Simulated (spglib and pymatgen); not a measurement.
LaEuAl4: one structure

A powder of LaEuAl$_{4}$ is cubic.

Simulated powder pattern, Ag Kα, λ = 0.560885 Å (kinematic, ideal powder, no thermal factors, no anomalous dispersion; the 18 strongest lines at most, above 1 %, up to 2θ = 30°):

| 2θ (°) | I/Imax (%) |
|---|---|
| 6.89 | 51 |
| 11.26 | 93 |
| 13.21 | 100 |
| 13.80 | 5.4 |
| 15.95 | 7.4 |
| 17.39 | 16 |
| 19.57 | 42 |
| 20.77 | 38 |
| 22.63 | 26 |
| 23.68 | 13 |
| 25.35 | 19 |
| 26.30 | 14 |
| 26.60 | 2.3 |
| 27.81 | 2.0 |
| 28.69 | 7.4 |

Problem. Assign Miller indices and find the cell.

Solution. With 1/d² = (h² + k² + l²)/a², the values of sin²θ stand in the ratios 3 : 8 : 11 : 12 : 16 : 19 : 24 : 27 : 32 : 35 : 40 : 43 : 44 : 48 : 51. Centring F, a = b = c = 8.0848 Å, α = β = γ = 90.00°. Lines: 6.89° (111), 11.26° (220), 13.21° (311), 13.80° (222), 15.95° (400), 17.39° (331), 19.57° (422), 20.77° (511)+(333), 22.63° (440), 23.68° (531), 25.35° (620), 26.30° (533), 26.60° (622), 27.81° (444), 28.69° (551)+(711). The structure behind the pattern has space group F-43m (No. 216); the lines alone need not fix it.

Coordinates from mp-1223023 of the Materials Project (computed, not measured). By spglib and pymatgen, symprec 0.01 Å.
